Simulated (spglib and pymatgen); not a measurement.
This cell was written in a non-standard basis with a shifted origin.

```
CELL_PARAMETERS angstrom
     -7.31832    -4.32487    -0.47996
      6.28455    -4.89282     3.00954
     -0.69177     4.00962     3.34931
ATOMIC_POSITIONS crystal
  Al 0.34333 0.84554 0.88807
  Al 0.24955 0.93932 0.38807
  H  0.91435 0.78822 0.93015
  H  0.40065 0.27452 0.84599
  H  0.60184 0.77483 0.17737
  H  0.19223 0.51034 0.43015
  H  0.14207 0.59510 0.00447
  H  0.59377 0.04680 0.77167
  H  0.99911 0.73806 0.50447
  H  0.17884 0.19783 0.67737
  H  0.99104 0.01003 0.09877
  H  0.41404 0.58703 0.59877
  H  0.67853 0.99664 0.34599
  H  0.45081 0.18976 0.27167
  I  0.63834 0.55053 0.38807
  I  0.95454 0.23433 0.88807
  O  0.45839 0.98254 0.71887
  O  0.13449 0.80232 0.55727
  O  0.28472 0.18985 0.64456
  O  0.99902 0.90415 0.13158
  O  0.59386 0.88071 0.14456
  O  0.38655 0.05438 0.21887
  O  0.20633 0.73048 0.05727
  O  0.30816 0.59501 0.63158
```

Reduce this cell to its standard setting and name the space group.

Monoclinic, point group 2/m, Pearson symbol mS48; the primitive cell holds 24 atoms. Sites, in one of the equivalent choices of origin:

Space group C2/c (No. 15); a = 9.6145 Å, b = 14.0548 Å, c = 5.2701 Å, α = 90.00°, β = 123.24°, γ = 90.00°

```
atom  site  symmetry       x       y       z
----  ----  --------  ------  ------  ------
Al      4e         2  0.0000  0.0469  0.7500
H       8f         1  0.2258  0.0715  0.3181
H       8f         1  0.2569  0.3611  0.2216
H       8f         1  0.0939  0.2115  0.6485
I       4e         2  0.0000  0.3419  0.2500
O       8f         1  0.1260  0.0359  0.1713
O       8f         1  0.3571  0.3454  0.2208
```

Coordinates from mp-1191939 of the Materials Project (computed, not measured). Analysis: spglib and pymatgen, 0.01 Å.
